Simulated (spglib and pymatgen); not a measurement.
The cell below is in an arbitrary setting: basis, origin, orientation and order of atoms are not standard.

```xyz
6
Lattice="-2.4143 4.1817 0.0000 4.8286 0.0000 -7.4683 0.0000 0.0000 -7.4683" Properties=species:S:1:pos:R:3 pbc="T T T"
Ce    -0.4522     3.8133    -7.4887
Ce    -0.4522     3.8133    -3.7546
Tl     1.9621     2.4194    -9.3558
Tl    -0.4521     1.0255    -5.6217
Zn     1.9621     2.4194    -5.6217
Zn    -0.4521     1.0255    -1.8875
```

Problem. Determine the space group and list the independent atoms.

Solution. Hexagonal, point group 6/mmm, Pearson symbol hP6; the primitive cell holds 6 atoms. Sites, in one of the equivalent choices of origin:

Space group P6₃/mmc (No. 194); a = b = 4.829 Å, c = 7.468 Å, α = β = 90.00°, γ = 120.00°

```
atom  site  symmetry       x       y       z
----  ----  --------  ------  ------  ------
Ce      2a      -3m.  0.0000  0.0000  0.0000
Zn      2d      -6m2  0.6667  0.3333  0.2500
Tl      2c      -6m2  0.3333  0.6667  0.2500
```

The structure is the DFT-relaxed one (GGA, GGA+U or r2SCAN) of Materials Project entry mp-1018669. Worked out with spglib and pymatgen to 0.01 Å.
